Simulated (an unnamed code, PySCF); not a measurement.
C₅H₂O₅, SMILES O=c1c(O)c(c(=O)c1=O)O. Atoms are numbered in the order given.

```xyz
12

O      2.4776    -0.2572     0.0000
C      1.2880    -0.0463     0.0000
C      0.2541    -1.0923     0.0000
O      0.5682    -2.3903     0.0000
C     -1.0095    -0.5759     0.0000
O     -2.1666    -1.2271     0.0000
C     -0.9680     0.9136     0.0000
O     -1.8966     1.6739     0.0000
C      0.5316     1.2899     0.0000
O      0.9967     2.3910     0.0000
H      1.5386    -2.4538     0.0000
H     -2.0015    -2.1812     0.0000
```

The structure is a stationary point at ωB97X-D3(BJ)/def2-SVP. One conformer was computed; it need not be the lowest.

Two levels are set side by side: PBE-D3(BJ)/def2-SVP (unnamed code) and ωB97X-D3(BJ)/def2-SVP (PySCF). Each level has its own optimised geometry; the coordinates shown are those of the second. Frequencies come from the Hessian of PySCF at each geometry. Differences are taken from unrounded values.

| quantity | ωB97X-D3(BJ) | PBE-D3(BJ) | PBE-D3(BJ) minus ωB97X-D3(BJ) |
|---|---|---|---|
| mean bond length (Å) | 1.301 | 1.310 | 0.009 |
| bond O1–C2 (Å) | 1.208 | 1.229 | 0.021 |
| bond C2–C3 (Å) | 1.471 | 1.467 | -0.004 |
| bond C2–C9 (Å) | 1.535 | 1.532 | -0.003 |
| bond C3–O4 (Å) | 1.335 | 1.331 | -0.004 |
| bond C3–C5 (Å) | 1.365 | 1.390 | 0.025 |
| bond C5–O6 (Å) | 1.328 | 1.330 | 0.002 |
| bond C5–C7 (Å) | 1.490 | 1.490 | -0.001 |
| bond C7–O8 (Å) | 1.200 | 1.217 | 0.017 |
| bond C7–C9 (Å) | 1.546 | 1.553 | 0.007 |
| bond C9–O10 (Å) | 1.195 | 1.211 | 0.016 |
| bond O4–H11 (Å) | 0.972 | 0.992 | 0.020 |
| bond O6–H12 (Å) | 0.968 | 0.980 | 0.012 |
| highest harmonic wavenumber (cm⁻¹) | 3837 | 3641 | -196 |
| mean harmonic wavenumber (cm⁻¹) | 1045 | 996 | -49 |
| zero-point energy (kcal/mol) | 44.81 | 42.71 | -2.11 |

Exact exchange shortens and stiffens bonds; PBE has none. Differences between two approximate levels are no errors against the true value.
